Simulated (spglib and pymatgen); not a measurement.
An unreduced description of a crystal follows.

```yaml
crystal:
  lattice:
    - [3.96944, -5.30870, -2.81920]
    - [1.13247, 2.54061, -3.18958]
    - [6.30008, -5.44067, 0.71086]
  atoms:
    - { symbol: Cu, position: [0.17316, 0.20469, 0.57744] }
    - { symbol: Cu, position: [0.00649, 0.53802, 0.24410] }
    - { symbol: Dy, position: [0.55369, 0.87135, 0.91077] }
    - { symbol: Dy, position: [0.05369, 0.87135, 0.91077] }
    - { symbol: Ge, position: [0.44456, 0.53802, 0.24410] }
    - { symbol: Ge, position: [0.61123, 0.20469, 0.57744] }
```

### Question
Determine the space group and list the independent atoms.

### Answer
Hexagonal, point group 6mm, Pearson symbol hP6; the primitive cell holds 6 atoms. Sites, in one of the equivalent choices of origin:

Space group P6₃mc (No. 186); a = 4.2321 Å, b = 4.2321 Å, c = 7.2032 Å, α = 90.00°, β = 90.00°, γ = 120.00°

```tsv
atom	site	symmetry	x	y	z
Dy	2a	3m.	0.0000	0.0000	0.2607
Cu	2b	3m.	0.3333	0.6667	0.0468
Ge	2b	3m.	0.3333	0.6667	0.4849
```

The structure is the DFT-relaxed one (GGA, GGA+U or r2SCAN) of Materials Project entry mp-20010. Worked out with spglib and pymatgen to 0.01 Å.
